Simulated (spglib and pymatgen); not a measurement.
# Ti$_{5}$Mn$_{7}$ structure problem

This cell was written in a non-standard basis with a shifted origin.

```
Ti5Mn7
1.0
    2.56133     4.43635     0.00000
   -2.56133     4.43635     0.00000
    0.00000     0.00000     7.74387
Mn Ti
7 5
Direct
  0.29853   0.49374   0.50107
  0.29853   0.97765   0.50107
  0.81462   0.97765   0.50107
  0.64259   0.80562   0.01831
  0.64259   0.32171   0.01831
  0.12650   0.32171   0.01831
  0.47056   0.14968   0.25969
  0.47056   0.14968   0.75969
  0.13723   0.81635   0.19895
  0.80390   0.48302   0.69367
  0.13723   0.81635   0.82571
  0.80390   0.48302   0.32043
```

### Question
Find the space group, the conventional cell and the occupied Wyckoff positions.

### Answer
Trigonal, point group -3m, Pearson symbol hP12; the primitive cell holds 12 atoms. Sites, in one of the equivalent choices of origin:

Space group P-3m1 (No. 164); a = b = 5.123 Å, c = 7.744 Å, α = β = 90.00°, γ = 120.00°

```json
[
 {"atom": "Ti", "site": "2d", "symmetry": "3m.", "x": "0.3333", "y": "0.6667", "z": "0.4340"},
 {"atom": "Ti", "site": "2d", "symmetry": "3m.", "x": "0.3333", "y": "0.6667", "z": "0.0607"},
 {"atom": "Ti", "site": "1b", "symmetry": "-3m.", "x": "0.0000", "y": "0.0000", "z": "0.5000"},
 {"atom": "Mn", "site": "6i", "symmetry": ".m.", "x": "0.3441", "y": "0.1720", "z": "0.2414"},
 {"atom": "Mn", "site": "1a", "symmetry": "-3m.", "x": "0.0000", "y": "0.0000", "z": "0.0000"}
]
```

The structure is the DFT-relaxed one (GGA, GGA+U or r2SCAN) of Materials Project entry mp-1217189. (spglib and pymatgen; tolerance 0.01 Å.)
